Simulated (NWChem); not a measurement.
System meant: C2H6O2Si; SMILES C[SiH2]OC=O

Here is an NWChem input.

```
start job
memory heap 200 mb stack 900 mb global 1100 mb
geometry units angstroms noautoz
  C     -0.330804     2.391176     0.000000
  Si     0.492861     0.709247     0.000000
  O     -0.819667    -0.408042     0.000000
  C     -0.563843    -1.724803     0.000000
  O      0.538594    -2.218808     0.000000
  H      0.422723     3.187916     0.000000
  H     -0.961050     2.523112     0.886305
  H     -0.961050     2.523112    -0.886305
  H      1.311663     0.501928    -1.218562
  H      1.311663     0.501928     1.218562
  H     -1.499374    -2.304930     0.000000
end
basis spherical
  C library def2-svp
  Si library def2-svp
  O library def2-svp
  H library def2-svp
end
dft
  odft
  mult 2
  xc pbe0
  iterations 150
  mulliken
end
task dft energy
```

End of the output:

```
 Summary of "ao basis" -> "" (spherical)
 ------------------------------------------------------------------------------
       Tag                 Description            Shells   Functions and Types
 ---------------- ------------------------------  ------  ---------------------
 C                          def2-svp                 6       14   3s2p1d
 Si                         def2-svp                 8       18   4s3p1d
 O                          def2-svp                 6       14   3s2p1d
 H                          def2-svp                 3        5   2s1p

                                 NWChem DFT Module
                                 -----------------

 Summary of "ao basis" -> "ao basis" (spherical)
 ------------------------------------------------------------------------------
       Tag                 Description            Shells   Functions and Types
 ---------------- ------------------------------  ------  ---------------------
 C                          def2-svp                 6       14   3s2p1d
 Si                         def2-svp                 8       18   4s3p1d
 O                          def2-svp                 6       14   3s2p1d
 H                          def2-svp                 3        5   2s1p

      Symmetry analysis of basis
      --------------------------

        a'         71
        a"         33

  number of electrons :                   48
  multiplicity        :                    2
 ------------------------------------------------------------------------
  no. of electrons and multiplicity not compatible                  48
 ------------------------------------------------------------------------
 ------------------------------------------------------------------------
  current input line :
    29: task dft energy
 ------------------------------------------------------------------------
 ------------------------------------------------------------------------
 There is an error in the input file
 ------------------------------------------------------------------------
 For more information see the NWChem manual at https://nwchemgit.github.io

0: no. of electrons and multiplicity not compatible:Received an Error in Communication
```

Problem. What is wrong, and how is it mended?

Solution. The input was rejected before any calculation. Cause: the multiplicity doesn't fit the number of electrons (an even count wants an odd multiplicity, and the reverse). This input runs:
```
start job
memory heap 200 mb stack 900 mb global 1100 mb
geometry units angstroms noautoz
  C     -0.330804     2.391176     0.000000
  Si     0.492861     0.709247     0.000000
  O     -0.819667    -0.408042     0.000000
  C     -0.563843    -1.724803     0.000000
  O      0.538594    -2.218808     0.000000
  H      0.422723     3.187916     0.000000
  H     -0.961050     2.523112     0.886305
  H     -0.961050     2.523112    -0.886305
  H      1.311663     0.501928    -1.218562
  H      1.311663     0.501928     1.218562
  H     -1.499374    -2.304930     0.000000
end
basis spherical
  C library def2-svp
  Si library def2-svp
  O library def2-svp
  H library def2-svp
end
dft
  xc pbe0
  iterations 150
  mulliken
end
task dft energy
```
It converges to -519.17165 Ha (PBE0/def2-SVP).
